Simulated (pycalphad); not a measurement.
All values are pycalphad results on the COST 507 light-alloy database (1999) (1 atm), not direct measurements. The database dates from 1999; later assessments differ in places, in temperatures and in the compounds included. Kinetics are ignored, which matters at the lower temperatures.

Molar enthalpy of Mg-1.8Zn-9.29Cu (at.%) in equilibrium (SER reference):

| T (K) | H (kJ/mol) | phases |
|---|---|---|
| 1050 | 27.91 | LIQUID |
| 1000 | 26.21 | LIQUID |
| 950 | 24.51 | LIQUID |
| 900 | 22.82 | LIQUID |
| 850 | 21.17 | LIQUID |
| 825 | 20.36 | LIQUID |
| 800 | 18.16 | LIQUID + HCP_A3 |
| 750 | 14.97 | LIQUID + HCP_A3 |
| 700 | 7.92 | HCP_A3 + CUMG2 + LAVES_C15 |
| 675 | 7.19 | HCP_A3 + CUMG2 + LAVES_C15 |
| 650 | 6.46 | HCP_A3 + CUMG2 + LAVES_C15 |
| 600 | 5.02 | HCP_A3 + CUMG2 + LAVES_C15 |
| 550 | 3.62 | HCP_A3 + CUMG2 + LAVES_C15 |
| 500 | 2.24 | HCP_A3 + CUMG2 + LAVES_C15 |
| 450 | 0.89 | HCP_A3 + CUMG2 + LAVES_C15 |
| 400 | -0.43 | HCP_A3 + CUMG2 + LAVES_C15 |
| 350 | -1.73 | HCP_A3 + CUMG2 + LAVES_C15 |

Cooling from 825 K to 700 K, across the freezing range, releases 12.4 kJ/mol, or 434 J/g. The slope is 32 J/(mol K) in the liquid and 29 J/(mol K) just below the solidus, where it includes any heat of precipitation. Liquidus 824 K, solidus 714 K. Changes were sought between steps of 25 K, so a narrower field can be missed.

Database names, with the compositions (at.%) that they take in these runs: CUMG2: Mg 67 Cu 33; LAVES_C15: Zn 32-36 Mg 33 Cu 30-34. HCP_A3 is hcp.
